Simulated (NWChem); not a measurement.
```csv
,SMILES,formula,geometry optimised at
A,[O+]#[C-]->[Au][OH],CHAuO2,PBE-D3(BJ)/def2-SVP
B,[BiH2][TeH],BiH3Te,PBE0/def2-SVP
C,[Si](F)(F)([SeH])Cl,SiHSeClF2,PBE0/def2-SVP
D,[InH3],InH3,PBE-D3(BJ)/def2-SVP
```

### Question
Rank by static isotropic polarisability, lowest first, as NWChem gives it at Hartree-Fock/def2-SVPD; def2 core potentials past Kr. Flexible species stand in one conformer each, which need not be the lowest.

### Answer
D (39.1 bohr³), A (44.7 bohr³), C (58.9 bohr³), B (98.3 bohr³)
